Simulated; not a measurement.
# GeS2: one structure

```yaml
crystal:
  lattice:
    - [3.44597, 0.00000, 0.00000]
    - [-1.72299, 2.98430, 0.00000]
    - [0.00000, 0.00000, 6.98049]
  atoms:
    - { symbol: Ge, position: [0.00000, 0.00000, 0.00000] }
    - { symbol: S, position: [0.33333, 0.66667, 0.20003] }
    - { symbol: S, position: [0.66667, 0.33333, 0.79997] }
```

Task: Give the reciprocal lattice vectors (with 2π) and the volume of the Brillouin zone.

Result: rows in 1/Å:
```
1.8233  1.0527  0.0000
0.0000  2.1054  0.0000
0.0000  0.0000  0.9001
```

Zone volume 3.455 Å⁻³.

Task: Reduce the Γ-centred 15×15×7 Monkhorst–Pack mesh by symmetry and time reversal: how many points are left?

Result: 165 of 1575.

Relaxed structure: PBE, not spin-polarised, no dispersion term. These elements were put into this structure type; it need not be a real phase. (spglib and pymatgen; tolerance 0.01 Å.)
